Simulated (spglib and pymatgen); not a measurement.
Space group I-43d (No. 220); a = b = c = 9.4671 Å, α = β = γ = 90.00°

| atom | site | symmetry | x | y | z |
|---|---|---|---|---|---|
| Sm | 12a | -4.. | 0.0000 | 0.2500 | 0.3750 |
| Te | 16c | .3. | 0.0720 | 0.0720 | 0.0720 |

Task: Do the factor-group analysis of the Γ-point phonons.

Result: Point group -43m, 14 atoms in the primitive cell, 42 modes. Γ = A1 + 2A2 + 3E + 5T1 + 6T2. Acoustic: T2. IR active: 5T2. Raman active: A1 + 3E + 5T2. Silent: 2A2 + 5T1. (Labels as in phonopy's character tables, standard setting.)

Coordinates from mp-571144 of the Materials Project (computed, not measured). Analysis: spglib and pymatgen, 0.01 Å.
